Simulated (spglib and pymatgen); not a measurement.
**SrCu9Si4 in I4/mcm**

```cif
data_Cu36Si16Sr4
_chemical_formula_sum 'Sr4 Si16 Cu36'
_space_group_name_H-M_alt 'I4/mcm'
_space_group_IT_number 140
_space_group_name_Hall '-I 4 2c'
_cell_length_a 8.15521
_cell_length_b 8.15521
_cell_length_c 11.62438
_cell_angle_alpha 90.000
_cell_angle_beta 90.000
_cell_angle_gamma 90.000
loop_
_atom_site_label
_atom_site_type_symbol
_atom_site_symmetry_multiplicity
_atom_site_Wyckoff_symbol
_atom_site_fract_x
_atom_site_fract_y
_atom_site_fract_z
_atom_site_occupancy
Sr1 Sr 4 a 0.00000 0.00000 0.25000 1
Si1 Si 16 l 0.32421 0.17579 0.11609 1
Cu1 Cu 16 k 0.06431 0.20345 0.00000 1
Cu2 Cu 16 l 0.12395 0.37605 0.18282 1
Cu3 Cu 4 d 0.00000 0.50000 0.00000 1
```

Q: What layers does a cut along (001) meet, and what is the surface unit cell?

A: Surface mesh 8.155 Å × 8.155 Å, angle 90.0°, area 66.51 Å². The stacking repeats (up to a lateral shift) every 5.812 Å. Layers (atoms within 0.1 Å grouped), per mesh:

```json
[
 {"layer": "1", "height (Å)": "0.00", "atoms": "Si4", "gap to next (Å)": "0.78"},
 {"layer": "2", "height (Å)": "0.78", "atoms": "Cu4", "gap to next (Å)": "0.78"},
 {"layer": "3", "height (Å)": "1.56", "atoms": "Sr2", "gap to next (Å)": "0.78"},
 {"layer": "4", "height (Å)": "2.34", "atoms": "Cu4", "gap to next (Å)": "0.78"},
 {"layer": "5", "height (Å)": "3.11", "atoms": "Si4", "gap to next (Å)": "1.35"},
 {"layer": "6", "height (Å)": "4.46", "atoms": "Cu10", "gap to next (Å)": "1.35"}
]
```

Coordinates from mp-11142 of the Materials Project (computed, not measured). Analysis: spglib and pymatgen, 0.01 Å.
